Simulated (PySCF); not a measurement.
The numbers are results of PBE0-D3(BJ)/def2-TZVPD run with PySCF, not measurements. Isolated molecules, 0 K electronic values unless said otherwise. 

Reference species (SMILES): `[F][Al-][F]` (lower singlet) (charge -1, multiplicity 1).

The HOMO comes out as -0.26 eV.

Changed species: `[C-]#[N+][Al-][F]` (lower singlet) (X = isocyano, multiplicity 1; the reference has X = fluoro, multiplicity 1).

Problem. Give the shifts of the HOMO.

Solution. the HOMO drops by 0.58 eV, to -0.84 eV.
